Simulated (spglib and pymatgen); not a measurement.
```cif
data_Co8Sc12Si12
_chemical_formula_sum 'Sc12 Co8 Si12'
_space_group_name_H-M_alt 'Cmcm'
_space_group_IT_number 63
_space_group_name_Hall '-C 2c 2'
_cell_length_a 3.92607
_cell_length_b 9.93499
_cell_length_c 12.80244
_cell_angle_alpha 90.000
_cell_angle_beta 90.000
_cell_angle_gamma 90.000
loop_
_atom_site_label
_atom_site_type_symbol
_atom_site_symmetry_multiplicity
_atom_site_Wyckoff_symbol
_atom_site_fract_x
_atom_site_fract_y
_atom_site_fract_z
_atom_site_occupancy
Sc1 Sc 4 c 0.00000 0.14297 0.25000 1
Sc2 Sc 8 f 0.00000 0.42014 0.11311 1
Co1 Co 8 f 0.00000 0.71527 0.08317 1
Si1 Si 4 c 0.00000 0.16394 0.75000 1
Si2 Si 8 f 0.00000 0.11364 0.04077 1
```

Task: List the strongest reflections for Cu Kα radiation (λ = 1.54184 Å).

Result: Simulated powder pattern, Cu Kα, λ = 1.54184 Å (kinematic, ideal powder, no thermal factors, no anomalous dispersion; the 30 strongest lines at most, above 1 %, up to 2θ = 90°):

```
2θ (°)  d (Å)  I/Imax (%)       hkl
------  -----  ----------  --------
13.83   6.401          32     (002)
17.86   4.967          40     (020)
28.14   3.172         7.5     (112)
32.27   2.774          27     (113)
36.17   2.483          79     (131)
36.86   2.438          17     (041)
37.36   2.407          89     (114)
38.23   2.354          22     (132)
39.60   2.276          27     (025)
41.48   2.177         100     (133)
42.09   2.147          33     (043)
42.36   2.134          36     (006)
45.70   1.985          28     (134)
46.25   1.963          59     (200)
46.27   1.962         7.8     (044)
46.31   1.961          13     (026)
50.71   1.800         9.2     (135)
53.64   1.709          11     (152)
62.48   1.486          12     (225)
62.67   1.482         7.7     (137)
63.23   1.471         7.3     (064)
64.30   1.449          17     (243)
64.50   1.445          18     (206)
67.52   1.387         7.9     (226)
70.56   1.335          20     (170)
71.13   1.325          13     (119)
79.30   1.208         7.6  (1 1 10)
79.75   1.202         8.1     (314)
82.40   1.170          12     (333)
85.89   1.132          14     (176)
```

Structure: Materials Project mp-9901, relaxed with DFT. (spglib and pymatgen; tolerance 0.01 Å.)
